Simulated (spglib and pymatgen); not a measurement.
KGaI4 in P2₁/c

```cif
data_Ga4I16K4
_chemical_formula_sum 'K4 Ga4 I16'
_space_group_name_H-M_alt 'P21/c'
_space_group_IT_number 14
_space_group_name_Hall '-P 2ybc'
_cell_length_a 8.32040
_cell_length_b 8.03756
_cell_length_c 16.29759
_cell_angle_alpha 90.000
_cell_angle_beta 95.461
_cell_angle_gamma 90.000
loop_
_space_group_symop_operation_xyz
  'x, y, z'
  '-x, -y, -z'
  '-x, y+1/2, -z+1/2'
  'x, -y+1/2, z+1/2'
loop_
_atom_site_label
_atom_site_type_symbol
_atom_site_symmetry_multiplicity
_atom_site_Wyckoff_symbol
_atom_site_fract_x
_atom_site_fract_y
_atom_site_fract_z
_atom_site_occupancy
K1 K 4 e 0.74185 0.00071 0.14006 1
Ga1 Ga 4 e 0.24434 0.14218 0.13915 1
I1 I 4 e 0.14005 0.85497 0.09019 1
I2 I 4 e 0.41774 0.10934 0.27770 1
I3 I 4 e 0.01479 0.34802 0.15997 1
I4 I 4 e 0.42127 0.26098 0.03186 1
```

Problem. Decompose the zone-centre vibrations into irreducible representations and say which are IR or Raman active.

Solution. Point group 2/m, 24 atoms in the primitive cell, 72 modes. Γ = 18Ag + 18Bg + 18Au + 18Bu. Acoustic: Au + 2Bu. IR active: 17Au + 16Bu. Raman active: 18Ag + 18Bg. Silent: none. (Labels as in phonopy's character tables, standard setting.)

Problem. Can this crystal be polar, piezoelectric or chiral, and how many independent tensor components has it?

Solution. 
| Property | Result |
|---|---|
| Point group | 2/m |
| Centre of inversion | yes |
| Chiral (Sohncke) group | no |
| Spontaneous polarisation | forbidden |
| Dielectric tensor | 4 independent; non-zero ε11, ε22, ε33, ε13 |
| Piezoelectric tensor | all zero |
| Elastic tensor | 13 independent; non-zero C11, C12, C13, C15, C22, C23, C25, C33, C35, C44, C46, C55, C66 |

(Cartesian frame: b along y, a along x; Voigt indices.)

Coordinates from mp-29402 of the Materials Project (computed, not measured). Analysis: spglib and pymatgen, 0.01 Å.
